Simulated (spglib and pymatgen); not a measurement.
NdHO2 in P2₁

```cif
data_H2Nd2O4
_chemical_formula_sum 'Nd2 H2 O4'
_space_group_name_H-M_alt 'P21'
_space_group_IT_number 4
_space_group_name_Hall 'P 2yb'
_cell_length_a 4.37417
_cell_length_b 3.83275
_cell_length_c 6.25121
_cell_angle_alpha 90.000
_cell_angle_beta 107.609
_cell_angle_gamma 90.000
loop_
_space_group_symop_operation_xyz
  'x, y, z'
  '-x, y+1/2, -z'
loop_
_atom_site_label
_atom_site_type_symbol
_atom_site_symmetry_multiplicity
_atom_site_Wyckoff_symbol
_atom_site_fract_x
_atom_site_fract_y
_atom_site_fract_z
_atom_site_occupancy
Nd1 Nd 2 a 0.66900 0.27747 0.30789 1
H1 H 2 a 0.03377 0.36175 0.94954 1
O1 O 2 a 0.24003 0.27561 0.46160 1
O2 O 2 a 0.23639 0.26456 0.94474 1
```

### Question
Do the factor-group analysis of the Γ-point phonons.

### Answer
Point group 2, 8 atoms in the primitive cell, 24 modes. Γ = 12A + 12B. Acoustic: A + 2B. IR active: 11A + 10B. Raman active: 11A + 10B. Silent: none. (Labels as in phonopy's character tables, standard setting.)

Structure: Materials Project mp-625359, relaxed with DFT. By spglib and pymatgen, symprec 0.01 Å.
